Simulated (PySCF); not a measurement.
Gas-phase reaction: 4 GeH3F → 3 GeH3 + GeF4 + 3 H

Computed with PySCF and rigid-rotor harmonic-oscillator thermochemistry at 1 bar. † marks an energy on the PBE0/def2-TZVP geometry and frequencies. MP2 and CCSD(T) freeze the core. Open shells (unrestricted): GeH3 (multiplicity 2), H (multiplicity 2); the rest are closed-shell singlets. Ge: all electrons, no relativistic terms. GeH3: computed as isolated molecules; such fragments, hydroxides, amides, oligomers or adducts are transient or little studied in the gas. MP2 isn't extrapolated to the basis-set limit. CCSD(T) isn't extrapolated to the basis-set limit.

| level | ΔH°(298 K), kJ |
|---|---|
| CCSD(T)/def2-SVP† | 982 |
| CCSD(T)/def2-TZVPP† | 1025 |
| M06-2X/def2-TZVP† | [?] |
| MP2/def2-TZVPP† | 996 |
| PBE/def2-TZVP† | [?] |
| PBE0/def2-QZVP† | 997 |
| PBE0/def2-SVP† | [?] |
| LDA/def2-TZVP† | [?] |

Problem. Fill in the missing entries.

Solution. 
- M06-2X/def2-TZVP†, ΔH°(298 K), kJ: 991
- PBE/def2-TZVP†, ΔH°(298 K), kJ: 995
- PBE0/def2-SVP†, ΔH°(298 K), kJ: 996
- LDA/def2-TZVP†, ΔH°(298 K), kJ: 1106
